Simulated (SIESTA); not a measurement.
Band structure of Co3Ni (P6_3/mmc, 8 atoms in the cell).

```
CELL_PARAMETERS angstrom
      4.94589     0.00000     0.00000
     -2.47295     4.28327     0.00000
      0.00000     0.00000     4.00013
ATOMIC_POSITIONS crystal
  Co 0.16501 0.33001 0.25000
  Co 0.83500 0.66999 0.75000
  Co 0.83500 0.16501 0.75000
  Co 0.16501 0.83500 0.25000
  Co 0.66999 0.83500 0.25000
  Co 0.33001 0.16501 0.75000
  Ni 0.66667 0.33333 0.25000
  Ni 0.33333 0.66667 0.75000
```
Moments meant for the start (each program seeds them in its own way; μB, in the order of the atoms Co Co Co Co Co Co Ni Ni): 3.0 3.0 3.0 3.0 3.0 3.0 2.0 2.0.

Method: LDA PW92, numerical atomic orbitals DZP, PseudoDojo LDA standard norm-conserving potentials (rewritten from UPF to PSML) run with SIESTA 5.4.2.

Settings: XC.functional = LDA; XC.authors = PW92; potentials = PseudoDojo LDA standard; PAO.BasisSize = DZP; PAO.EnergyShift = 0.01 Ry; MeshCutoff = 350 Ry; kgrid.MonkhorstPack = 4 4 5; OccupationFunction = FD; ElectronicTemperature = 0.1 eV; Spin = polarized; DM.InitSpin = [1 +3.00, 2 +3.00, 3 +3.00, 4 +3.00, 5 +3.00, 6 +3.00, 7 +2.00, 8 +2.00]; MaxSCFIterations = 150; SCF.Mixer.Method = Pulay; SCF.Mixer.Weight = 0.1.

The starting cell comes from a database of computed structures (which also holds hypothetical and non-ambient phases and stackings), without a prior relaxation at this level. The magnetic order is the one reached from the typed start; others were not searched systematically. Values carry the incompleteness of an atom-centred basis.

Levels in eV from the Fermi level, bands 71 to 76 of the first spin channel:
| point | 71 | 72 | 73 | 74 | 75 | 76 |
|---|---|---|---|---|---|---|
| Γ | -0.51 | -0.42 | -0.39 | -0.36 | 1.18 | 1.31 |
| M | -0.68 | -0.59 | -0.53 | -0.52 | 0.96 | 1.14 |
| K | -0.87 | -0.78 | -0.65 | -0.65 | -0.55 | 4.48 |
| A | -0.57 | -0.57 | -0.45 | -0.45 | 1.43 | 1.43 |
| L | -0.51 | -0.51 | -0.46 | -0.46 | -0.35 | -0.35 |
| H | -0.66 | -0.66 | -0.17 | -0.17 | -0.15 | -0.15 |

Bands cross the Fermi level along this path, so the cell is metallic at this level.

Higher empty bands are left out: an atom-centred basis made for the valence describes them poorly.

The net moment of the cell came out as 11.09 μB.
